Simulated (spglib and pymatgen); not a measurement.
An unreduced description of a crystal follows.

```
Hf2InCu2
1.0
   -1.01806    -6.89370     1.64735
   -2.99470    -5.01933     8.26951
   -7.40212    -6.43715    -0.38744
Cu Hf In
8 8 4
Direct
  0.43924   0.46246   0.49039
  0.84228   0.46246   0.08735
  0.58882   0.71592   0.58735
  0.18578   0.71592   0.99039
  0.58882   0.96246   0.58735
  0.93232   0.21592   0.49039
  0.33536   0.21592   0.08735
  0.18578   0.96246   0.99039
  0.88730   0.53206   0.28887
  0.38730   0.48928   0.78887
  0.18748   0.68910   0.28887
  0.38730   0.18910   0.78887
  0.58712   0.98928   0.28887
  0.77304   0.64632   0.78887
  0.88730   0.14632   0.28887
  0.00156   0.03206   0.78887
  0.13730   0.83919   0.53887
  0.63730   0.83919   0.03887
  0.63730   0.33919   0.03887
  0.13730   0.33919   0.53887
```

Task: Reduce this cell to its standard setting and name the space group.

Result: Tetragonal, point group 4/mmm, Pearson symbol tP20; the primitive cell holds 20 atoms. Sites, in one of the equivalent choices of origin:

Space group P4₂/mnm (No. 136); a = b = 7.1605 Å, c = 6.7160 Å, α = β = γ = 90.00°

| atom | site | symmetry | x | y | z |
|---|---|---|---|---|---|
| Hf | 4f | m.2m | 0.1501 | 0.1501 | 0.0000 |
| Hf | 4g | m.2m | 0.1929 | 0.1929 | 0.5000 |
| In | 4d | -4.. | 0.0000 | 0.5000 | 0.2500 |
| Cu | 8j | ..m | 0.3767 | 0.3767 | 0.2015 |

Coordinates from mp-1212597 of the Materials Project (computed, not measured). Worked out with spglib and pymatgen to 0.01 Å.
